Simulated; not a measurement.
Input file for ClGeH3Zn, SMILES [Cl][Zn][GeH3], B3LYP-D3(BJ)/def2-SVP.

Input for the program:
```yaml
crystal:
  periodic: [false, false, false]
  atoms:
    - {symbol: Zn, position_ang: [-0.14946679, 1.20810355, -0.99327104]}
    - {symbol: Cl, position_ang: [-0.33861216, 2.81436406, -2.33774559]}
    - {symbol: Ge, position_ang: [0.07718572, -0.62414817, 0.52849029]}
    - {symbol: H, position_ang: [0.93105377, -1.75147519, 0.04072187]}
    - {symbol: H, position_ang: [0.68912755, -0.27837771, 1.84851050]}
    - {symbol: H, position_ang: [-1.20258774, -1.29886658, 0.90979382]}
basis:
  gaussian:
    orbitals: def2-SVP
hamiltonian:
  xc: b3lyp
  dispersion: d3bj
relax: {f_tol: 0.002, max_steps: 200}
```

Output:

```
WARN dft: RAYON_NUM_THREADS=1 ignored (pool sized by the plan → 1); use --threads N
Functional definition: B3LYP
integrals: 0.04 GiB planned
987 factors; integrals over basis functions are off by at most 2.5e-4 eV
mean field: 0.48 GiB planned
mean field evaluation 1: about -117493.6362 eV, gradient 3.7e1 eV
mean field evaluation 2: about -117491.6086 eV, gradient 5.2e1 eV
mean field evaluation 4: about -117496.0822 eV, gradient 5.8e-1 eV
mean field evaluation 8: about -117496.1219 eV, gradient 7.5e-2 eV
mean field evaluation 16: about -117496.1219 eV, gradient 2.7e-5 eV
mean field -117496.12187298 eV, -4317.9028371000 hartree, gradient 2.7e-5 eV, S^2 0.000000; 0 other end points of the search recorded, 0 dependent functions left out
the calculation of the forces begins
reference -117496.12213078 eV, -4317.9028465740 hartree; 41, 41 occupied and 55, 55 virtual orbitals, 987 factors
relax step   1: F+E_penalty+E_count = -117496.34529088 eV  Δ(F+E_penalty+E_count) = +0.000e0 eV  max|allowed force component| = 9.625e-1 eV/Å  Δτ_max = 0.0000 Å  (25 SCF iters, accepted)
these checks for a lower state are left out or cut short: starts, cluster_reference, orbital_swaps, neighbouring_geometries, increment
integrals: 0.04 GiB planned
987 factors; integrals over basis functions are off by at most 2.4e-4 eV
mean field: 0.48 GiB planned
mean field -117496.22974405 eV, -4317.9068012888 hartree, gradient 2.6e-5 eV, S^2 0.000000; 0 other end points of the search recorded, 0 dependent functions left out
the calculation of the forces begins
reference -117496.23000078 eV, -4317.9068107236 hartree; 41, 41 occupied and 55, 55 virtual orbitals, 987 factors
relax step   2: F+E_penalty+E_count = -117496.45443166 eV  Δ(F+E_penalty+E_count) = -1.091e-1 eV  max|allowed force component| = 1.283e-1 eV/Å  Δτ_max = 0.1151 Å  (28 SCF iters, accepted)
these checks for a lower state are left out or cut short: starts, cluster_reference, orbital_swaps, neighbouring_geometries, increment
integrals: 0.04 GiB planned
987 factors; integrals over basis functions are off by at most 2.5e-4 eV
mean field: 0.48 GiB planned
mean field -117496.23813439 eV, -4317.9071096282 hartree, gradient 2.2e-5 eV, S^2 0.000000; 0 other end points of the search recorded, 0 dependent functions left out
the calculation of the forces begins
reference -117496.23839236 eV, -4317.9071191083 hartree; 41, 41 occupied and 55, 55 virtual orbitals, 987 factors
relax step   3: F+E_penalty+E_count = -117496.46155407 eV  Δ(F+E_penalty+E_count) = -7.122e-3 eV  max|allowed force component| = 1.089e-2 eV/Å  Δτ_max = 0.0325 Å  (29 SCF iters, accepted)
these checks for a lower state are left out or cut short: starts, cluster_reference, orbital_swaps, neighbouring_geometries, increment
integrals: 0.04 GiB planned
987 factors; integrals over basis functions are off by at most 2.5e-4 eV
mean field: 0.48 GiB planned
mean field evaluation 32: about -117496.2381 eV, gradient 1.0e-1 eV
mean field -117496.23816048 eV, -4317.9071105870 hartree, gradient 5.5e-5 eV, S^2 0.000000; 0 other end points of the search recorded, 0 dependent functions left out
the calculation of the forces begins
reference -117496.23841841 eV, -4317.9071200656 hartree; 41, 41 occupied and 55, 55 virtual orbitals, 987 factors
relax step   4: F+E_penalty+E_count = -117496.46160467 eV  Δ(F+E_penalty+E_count) = -5.060e-5 eV  max|allowed force component| = 2.196e-3 eV/Å  Δτ_max = 0.0023 Å  (19 SCF iters, accepted)
these checks for a lower state are left out or cut short: starts, cluster_reference, orbital_swaps, neighbouring_geometries, increment
integrals: 0.04 GiB planned
987 factors; integrals over basis functions are off by at most 2.5e-4 eV
mean field: 0.48 GiB planned
mean field -117496.23818573 eV, -4317.9071115149 hartree, gradient 8.0e-5 eV, S^2 0.000000; 0 other end points of the search recorded, 0 dependent functions left out
the calculation of the forces begins
reference -117496.23844366 eV, -4317.9071209936 hartree; 41, 41 occupied and 55, 55 virtual orbitals, 987 factors
relax step   5: F+E_penalty+E_count = -117496.46161060 eV  Δ(F+E_penalty+E_count) = -5.925e-6 eV  max|allowed force component| = 1.853e-3 eV/Å  Δτ_max = 0.0021 Å  (20 SCF iters, accepted)
integrals: 0.04 GiB planned
987 factors; integrals over basis functions are off by at most 2.5e-4 eV
mean field: 0.48 GiB planned
mean field -117496.23818573 eV, -4317.9071115149 hartree, gradient 8.0e-5 eV, S^2 0.000000; 1 other end points of the search recorded, 0 dependent functions left out
the calculation of the forces begins
reference -117496.23844366 eV, -4317.9071209936 hartree; 41, 41 occupied and 55, 55 virtual orbitals, 987 factors
Total energy: -117496.46186853 eV, -4317.9153317061 hartree
Atom 0 at    -0.141646     1.171776    -0.966645 Å, force     0.000114    -0.001853     0.001595 eV/Å
Atom 1 at    -0.340841     2.803003    -2.325964 Å, force    -0.000220     0.000406    -0.000221 eV/Å
Atom 2 at     0.082594    -0.654614     0.554489 Å, force     0.000030     0.001658    -0.001455 eV/Å
Atom 3 at     0.976143    -1.768015    -0.035352 Å, force     0.000083    -0.000471     0.000333 eV/Å
Atom 4 at     0.720206    -0.200166     1.886003 Å, force     0.000012    -0.000049     0.000024 eV/Å
Atom 5 at    -1.289756    -1.282384     0.883968 Å, force    -0.000018     0.000310    -0.000276 eV/Å
Dipole moment:     0.037084    -0.305539     0.254757 e Å
```

The calculation finished and met its thresholds.
